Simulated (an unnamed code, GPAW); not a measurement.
# 1T-PbSSe under 2H-CrSeTe, AC: simulated STM images, part 3 of 4

Aim: Tersoff-Hamann images of 1T-PbSSe under 2H-CrSeTe, AC at several biases.

GPAW 26.7.0 and the unnamed code; unnamed-code plane waves; layer without images along its normal, relaxation of atoms and in-plane cell, with D3(BJ) dispersion (the session's first sound run).

So far, upper work function (eV): step 3 (the slab's potential) 5.17.

## (4) A second plane-wave code

A second program with its own datasets checks the number independently.

This step: unnamed-code plane waves; slab in vacuum with a dipole correction (unnamed code).

Contents of input.yaml:

```yaml
crystal:
  lattice:
    - [3.5859209017, 0.0, 0.0]
    - [-1.7929604508, 3.1054985968, 0.0]
    - [0.0, 0.0, 42.0411958718]
  atoms:
    - { symbol: Se, position: [0.6666666667, 0.3333333333, 0.2059537664] }
    - { symbol: Pb, position: [0.0, 0.0, 0.2505962822] }
    - { symbol: S, position: [0.3333333333, 0.6666666667, 0.2905929675] }
    - { symbol: Te, position: [0.0, 0.0, 0.3547882283] }
    - { symbol: Cr, position: [0.6666666667, 0.3333333333, 0.3952713378] }
    - { symbol: Se, position: [0.0, 0.0, 0.4285247926] }
kpoints:
  mp_grid: { grid: [9, 9, 1] }
hamiltonian:
  xc: pbe
scf:
  occupations: { method: fermi_dirac, width: 0.05 }
efield:
  axis: 3
  dipole_correction: true
  ramp_width: 0.05
output:
  forces: true
  band_densities: [{ e_range: [-1.5, 0] }, { e_range: [0, 2.0] }]
  write_potential: true
  write_density: true
  volumetric_format: npy
```

Run with:

```
> dft run input.yaml --threads 4 --pin off --max-ram 8192MiB --backend cpu --events-out ev --progress --plain --runs-dir out
```

Numbers of over 12 decimals in the logs are rounded to 6 here.

What it wrote:

```text
[...]
Crystal: 6 atoms, lattice volume = 468.174 Å³
Basis set: ecut = 420 eV, 8979 PW (Γ), exchange–correlation on 48×48×576 points (8 copies of the dense FFT grid, shifted against one another)
Bands: 50, of which v1, the nominal top of the filled ones, is band 41 counted from 1 (40 counted from 0)
Symmetry: 6 space group operations
[...]
k-points: 12 of 81 (time reversal used)
[...]
SCF iter   1: F=—  HF=-34104.261695 eV  |F-HF|=—  |Δ(HF+E_count)|=         —  Δρ=4.46e-3  dr2=1.02e0  ethr=1.77e-3  p=-0.010 e·Å  D=-4.02e-3 V/Å  ΔV_dip=0.17 eV  dr2_dipole=2.32e-1  V_vac-E_F(+/−)=5.14/4.97 eV  ⟨swp⟩=14.2  Hψ=3062  notcnv=0  defer=7
efield: sawtooth ramp at fractional position 0.7922 (placed from the atoms, in the widest stretch of the axis that holds none; the zero of the levels goes with the place), width 0.0500; the density the first Hamiltonian is built on has a dipole p = -0.010 e·Å; the dipole correction subtracts the counter field D = -4.02e-3 V/Å, which shifts the + side's vacuum level by +0.17 eV against the − side's; the planar-averaged density in the ramp window peaks in size at 5.1e-6 e/Å³
[...]
SCF iter   2: F=—  HF=-34104.244261 eV  |F-HF|=—  |Δ(HF+E_count)|=   1.74e-2  Δρ=4.11e-3  dr2=1.92e-1  ethr=1.24e-3  p=0.008 e·Å  D=3.11e-3 V/Å  ΔV_dip=-0.13 eV  dr2_dipole=8.76e-3  V_vac-E_F(+/−)=5.22/5.35 eV  ⟨swp⟩=2.2  Hψ=767  notcnv=0  defer=26
[...]
SCF iter  10: F=-34104.237810 eV  HF=-34104.237810 eV  |F-HF|=7.12e-9  |Δ(HF+E_count)|=   6.68e-9  Δρ=7.64e-7  dr2=6.27e-9  ethr=1.22e-10  p=0.010 e·Å  D=3.77e-3 V/Å  ΔV_dip=-0.16 eV  dr2_dipole=7.60e-10  V_vac-E_F(+/−)=5.16/5.32 eV  ⟨swp⟩=10.5  Hψ=3872  notcnv=0
SCF 1 converged in 10 iterations: F = -34104.237810 eV  dr2 = 6.27e-9
[...]
NSCF: frozen V_eff on 10 k-points
efield: sawtooth ramp at fractional position 0.7922 (kept from the solve that this one continues, or follows in the run), width 0.0500; the density the first Hamiltonian is built on has a dipole p = 0.010 e·Å; the dipole correction subtracts the counter field D = 3.77e-3 V/Å, which shifts the + side's vacuum level by -0.16 eV against the − side's; the planar-averaged density in the ramp window peaks in size at 3.3e-6 e/Å³
WARN: The input density's exchange-correlation potential varies sharply where the density is thin. Do not read a vacuum level from v_tot or v_xc, or from such a field of the output density. On a cell that repeats whose density bears no net charge and no dipole along the vacuum's axis use v_es (v_loc + v_h of the components); under efield.dipole_correction with no amplitude use v_es + v_field, which holds any external [...]
SCF converged after 10 iterations
Free energy (F): -34104.237810 eV
[...]
Internal energy: -34104.210596 eV  (E = F + TS)
E sigma→0 (E₀):  -34104.224203 eV
Entropy (-TS):   -0.027214 eV (-4.536 meV/atom)
Fermi energy:    -0.775447 eV
Dipole field:    D = 0.003746 V/Å  (p = 0.009692 e·Å, saw-weighted, corrected)
Work function:   Φ+ = 5.1612 eV   Φ− = 5.3187 eV
Levels:          The Fermi level and band energies are counted from a zero that moves with the ramp; work functions are not
[...]
--- Forces (eV/Å), atoms counted from 1 ---
  atom   1  Se     0.00000000    -0.00000000    -0.11042818
  atom   2  Pb    -0.00000000    -0.00000000    -0.08864185
  atom   3  S      0.00000000     0.00000000    -0.02179805
  atom   4  Te    -0.00000000    -0.00000000     0.02280087
  atom   5  Cr    -0.00000000     0.00000000     0.07235838
  atom   6  Se     0.00000000    -0.00000000     0.12571411
  max |Σ_I F_I| component: 5.28e-6 eV/Å
--- Band table (eV; the first three rows and the last of 12) ---
  k-point 0: bands = [... 37 lower, -1.6104, -0.6356, -0.5151, -0.5151, 0.4963, 1.1108, 1.1108, 1.6303, ... 5 higher]
  k-point 1: bands = [... 37 lower, -1.4862, -1.0916, -0.7226, -0.6611, 0.4420, 0.7484, 1.0012, 1.1693, ... 5 higher]
  k-point 2: bands = [... 37 lower, -2.1174, -1.2767, -1.0233, -0.9601, -0.0225, 0.4260, 0.4974, 0.7661, ... 5 higher]
  k-point 11: bands = [... 37 lower, -2.7669, -2.4356, -2.0969, -1.1814, -0.7510, -0.5868, 0.2351, 0.6841, ... 5 higher]
--- Band densities, each state counted as filled ---
  window                                       electrons  max residual (eV)  cut levels
  e_range: [-1.5, 0]                            6.888889             3.4e-9           0
  e_range: [0, 2]                               7.901235             2.7e-4           0
```

The job ended after 12 s (4 threads of Intel Xeon Platinum 8375C at 2.90GHz (Ice Lake), shared host; peak memory 1.2 GiB; 45 s of CPU time).

This step gave:

```
free energy                     : -34104.2378 eV
upper work function             : 5.161 eV
lower work function             : 5.319 eV
dipole along the normal         : 0.009692 e·Å
dipole field                    : 0.003746 V/Å
vacuum level above              : 4.386 eV
vacuum level below              : 4.543 eV
corrugation e range -1.5 0 3    : 0.6499 Å
decay e range -1.5 0            : 1.295 Å⁻¹
apparent barrier e range -1.5 0 : 6.387 eV, hbar² kappa² / 2m (holds the in-plane momentum too)
corrugation e range 0 2 3       : 0.2403 Å
decay e range 0 2               : 1.077 Å⁻¹
apparent barrier e range 0 2    : 4.421 eV, hbar² kappa² / 2m (holds the in-plane momentum too)
```

The electrostatic potential energy of an electron (with the applied field's), less the Fermi level, planar mean oscillates, so the rows of the table below give means over windows of 1 Å about each position, cut where the curve ends. Its maxima inside the range that stand out by 2 % of the span (Å: eV): 9.5: -2.63, 11.5: -3.73, 13.4: 3.27, 14.9: 0.169. Its minima: 9.1: -3.31, 10.5: -11.2, 12.0: -5.30, 14.3: -3.27, 16.6: -8.01.

Table of electrostatic potential energy of an electron (with the applied field's), less the Fermi level, planar mean by z; means over each step:

| z (Å) | electrostatic potential energy of an electron (with the applied field's), less the Fermi level, planar mean (eV) |
| --- | --- |
| 0 | 5.32 |
| 1 | 5.32 |
| 2 | 5.32 |
| 3 | 5.32 |
| 4 | 5.32 |
| 5 | 5.32 |
| 6 | 5.30 |
| 7 | 4.85 |
| 8 | -0.0212 |
| 9 | -3.08 |
| 10 | -7.68 |
| 11 | -8.50 |
| 12 | -4.74 |
| 13 | 0.694 |
| 14 | -0.326 |
| 15 | -1.58 |
| 16 | -5.63 |
| 17 | -6.92 |
| 18 | -3.57 |
| 19 | 1.94 |
| 20 | 4.97 |
| 21 | 5.15 |
| 22 | 5.16 |
| 23 | 5.16 |
| 24 | 5.16 |
| 25 | 5.16 |
| 26 | 5.16 |
| 27 | 5.16 |
| 28 | 5.16 |
| 29 | 5.16 |
| 30 | 5.16 |
| 31 | 5.16 |
| 32 | 5.16 |
| 33 | 5.16 |
| 34 | 5.21 |
| 35 | 5.29 |
| 36 | 5.32 |
| 37 | 5.32 |
| 38 | 5.32 |
| 39 | 5.32 |
| 40 | 5.32 |
| 41 | 5.32 |

The valence density, planar mean oscillates, so the rows of the table below give means over windows of 1 Å about each position, cut where the curve ends. Its maxima inside the range that stand out by 2 % of the span (Å: e/Å³): 8.6: 1.74, 10.5: 1.03, 14.9: 1.35, 16.6: 1.40, 18.0: 1.74. Its minima: 9.5: 0.302, 13.4: 0.0944, 15.8: 0.334, 17.4: 0.452.

Valence density, planar mean against z; means over each step:

```csv
z (Å),"valence density, planar mean (e/Å³)"
5,6.0e-5
6,0.00116
7,0.0233
8,0.448
9,0.963
10,0.594
11,0.663
12,0.357
13,0.195
14,0.254
15,1.03
16,0.611
17,0.887
18,1.17
19,0.159
20,0.00899
21,4.7e-4
22,2.7e-5
```

E_range_-1.5_0. The planar mean of the window's density by height over the top atom:

| height over the top atom (Å) | planar mean of the window's density (e/Å³) |
| --- | --- |
| 1.50 | 0.00757 |
| 1.70 | 0.00457 |
| 1.90 | 0.00273 |
| 2.10 | 0.00162 |
| 2.30 | 9.7e-4 |
| 2.70 | 3.4e-4 |
| 2.90 | 2.0e-4 |
| 3.10 | 1.2e-4 |
| 3.30 | 7.2e-5 |
| 3.50 | 4.3e-5 |
| 3.70 | 2.6e-5 |
| 3.90 | 1.5e-5 |
| 4.10 | 9.0e-6 |
| 4.30 | 5.4e-6 |
| 4.50 | 3.2e-6 |
| 4.90 | 1.1e-6 |
| 5.10 | 6.8e-7 |
| 5.30 | 4.1e-7 |
| 5.50 | 2.4e-7 |
| 5.70 | 1.5e-7 |
| 5.90 | 8.8e-8 |
| 6.10 | 5.3e-8 |
| 6.30 | 3.2e-8 |
| 6.50 | 1.9e-8 |
| 6.70 | 1.1e-8 |
| 7.10 | 4.1e-9 |
| 7.30 | 2.5e-9 |
| 7.50 | 1.5e-9 |
| 7.70 | 9.0e-10 |
| 7.90 | 5.4e-10 |

Density over a1 and a2. Constant height 3 Å over the top atom, window e_range_-1.5_0.

Ten even steps from '_' (0.72 × 1e-4 e/Å³) to '@' (3.24 × 1e-4 e/Å³):
```
@@@@%%##**++==--::::........::::--==++**##%%@@@@
@@%%%%##**++==--::..........::--==++**##%%%%@@@@
%%####**++==--::::........::::--==++**####%%%%%%
##****++==--::::..........::::--==++****####%%##
**++++==--::::............::::--==++++****####**
++====--::::..............::::--====++++******++
==----::::................::::----======++++====
--::::::..................::::::--------==------
::::........................::::::::::----::::::
................................::::::::::::::..
................................................
................................__________......
......::::::::::::........____________________..
..::::::::::::::::::......__________________....
::::------------::::......________________......
----==========----::::..__________________..::::
====++++++++====--::::..________________..::::--
++++******++++==--::::..______________..::::--==
****####****++==----::..____________..::----==++
####%%####****++==--::..__________..::--==++****
%%%%%%%%####**++--::::....____....::::--++**####
@@@@@@%%%%##**==--::::....__....::::--==**##%%%%
@@@@@@%%##**++==--::............::--==++**##%%@@
@@@@@@%%##**++==--::..........::--==++**##%%@@@@
```
Columns: a1 from 0 to 0.958; rows upwards: a2 from 0 to 0.958.

Tip height over the top atom over a1 and a2. Constant current at the density 1.568e-04 e/Å^3, window e_range_-1.5_0.

Values in Å, 12 rows by 16 columns, each cell a mean:
```
3.23 3.21 3.17 3.12 3.04 2.97 2.88 2.84 2.85 2.90 2.99 3.06 3.14 3.18 3.22 3.23
3.19 3.16 3.11 3.05 2.97 2.90 2.84 2.83 2.88 2.94 3.03 3.09 3.15 3.18 3.20 3.20
3.11 3.08 3.02 2.96 2.88 2.83 2.81 2.83 2.89 2.95 3.02 3.07 3.12 3.14 3.15 3.14
3.01 2.97 2.91 2.87 2.81 2.79 2.80 2.83 2.88 2.93 2.99 3.02 3.05 3.06 3.06 3.04
2.89 2.87 2.84 2.82 2.80 2.80 2.81 2.83 2.86 2.88 2.91 2.93 2.95 2.95 2.94 2.92
2.83 2.83 2.84 2.85 2.85 2.85 2.84 2.83 2.82 2.82 2.81 2.81 2.82 2.82 2.82 2.82
2.86 2.90 2.93 2.94 2.94 2.92 2.88 2.84 2.79 2.74 2.70 2.68 2.69 2.71 2.76 2.81
2.97 3.01 3.03 3.03 3.02 2.99 2.92 2.86 2.76 2.69 2.62 2.61 2.66 2.74 2.83 2.90
3.08 3.11 3.12 3.11 3.08 3.03 2.95 2.87 2.76 2.67 2.63 2.67 2.77 2.86 2.96 3.02
3.17 3.18 3.18 3.16 3.11 3.05 2.96 2.87 2.76 2.70 2.72 2.79 2.91 2.99 3.08 3.13
3.22 3.22 3.21 3.17 3.11 3.05 2.95 2.86 2.78 2.77 2.83 2.92 3.02 3.09 3.16 3.20
3.24 3.23 3.20 3.16 3.09 3.02 2.92 2.85 2.81 2.84 2.93 3.01 3.10 3.16 3.21 3.23
```
Columns: a1 from 0 to 0.958; rows upwards: a2 from 0 to 0.958.

E_range_0_2. Table of planar mean of the window's density by height over the top atom:

height over the top atom (Å), log10 planar mean of the window's density (e/Å³) and a bar from the least value:
```
     1.50       -2.0 ##############################
     1.70       -2.2 #############################
     1.90       -2.4 ############################
     2.10       -2.5 ###########################
     2.30       -2.7 ###########################
     2.50       -2.9 ##########################
     2.70       -3.1 #########################
     2.90       -3.2 ########################
     3.10       -3.4 #######################
     3.30       -3.6 ######################
     3.50       -3.8 #####################
     3.70       -4.0 ####################
     3.90       -4.2 ###################
     4.10       -4.3 ##################
     4.30       -4.5 #################
     4.50       -4.7 ################
     4.70       -4.9 ###############
     4.90       -5.1 ##############
     5.10       -5.3 #############
     5.30       -5.5 #############
     5.50       -5.7 ############
     5.70       -5.9 ###########
     5.90       -6.1 ##########
     6.10       -6.2 #########
     6.30       -6.4 ########
     6.50       -6.6 #######
     6.70       -6.8 ######
     6.90       -7.0 #####
     7.10       -7.2 ####
     7.30       -7.4 ###
     7.50       -7.6 ##
     7.70       -7.8 #
     7.90       -7.9
```

Density over a1 and a2. Constant height 3 Å over the top atom, window e_range_0_2.

Ten even steps from '0' (3.70 × 1e-4 e/Å³) to '9' (6.04 × 1e-4 e/Å³):
```
999876543322223345678999
998776543322233456778999
887765443322334456778899
877654433222334456778888
766544332222334456677777
655443332223334455666666
544433322223334445555555
433332222222333344444444
333322222222333333333333
222222222222222222222222
222222332222222221111222
222333333322211111111111
223333333322111000000111
233444443322110000000112
334444443322100000000122
445555544322100000001223
556666554321100000011234
667776654321100000112345
777777654321100001123456
888887654321100011234567
899887654322111122345678
999987654322111223456789
999987654322112234567899
999887654322222345678899
```
Columns: a1 from 0 to 0.958; rows upwards: a2 from 0 to 0.958.

(Part 3 of 4 ends here.)

[Logs are printed without paths, hosts, clocks, repeated set-up lines and the standing remarks that a program may print on its own settings, such as how far it seeks lower states.]

[Hosts, paths, dates, database ids (printed as entryN), source tags and the programs' standing remarks are cut or masked in the printed files.]
